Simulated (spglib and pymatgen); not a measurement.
A powder of HfZrCN is trigonal.

Simulated powder pattern, Mo Kα, λ = 0.71073 Å (kinematic, ideal powder, no thermal factors, no anomalous dispersion; the 18 strongest lines at most, above 1 %, up to 2θ = 45°):

```csv
2θ (°),I/Imax (%)
7.60,19
14.62,13
15.23,33
15.27,100
17.64,99
25.02,37
25.07,37
29.43,17
29.46,35
29.48,17
30.82,20
35.71,12
38.99,7.2
39.03,7.2
39.07,14
40.07,17
40.13,17
44.13,12
```

### Question
Index the lines and give the lattice centring and cell parameters.

### Answer
Centring R, a = b = 3.2752 Å, c = 16.0849 Å, α = β = 90.00°, γ = 120.00°. Lines: 7.60° (0003), 14.62° (1 0 -1 1), 15.23° (0006), 15.27° (0 1 -1 2), 17.64° (1 0 -1 4), 25.02° (0 1 -1 8), 25.07° (1 1 -2 0), 29.43° (1 0 -1 10), 29.46° (1 1 -2 6), 29.48° (2 0 -2 2), 30.82° (0 2 -2 4), 35.71° (2 0 -2 8), 38.99° (0 1 -1 14), 39.03° (0 2 -2 10), 39.07° (1 2 -3 2), 40.07° (1 1 -2 12), 40.13° (2 1 -3 4), 44.13° (1 2 -3 8). The structure behind the pattern has space group R3m, hexagonal axes (No. 160); the lines alone need not fix it.

The structure is the DFT-relaxed one (GGA, GGA+U or r2SCAN) of Materials Project entry mp-1224228. Analysis: spglib and pymatgen, 0.01 Å.
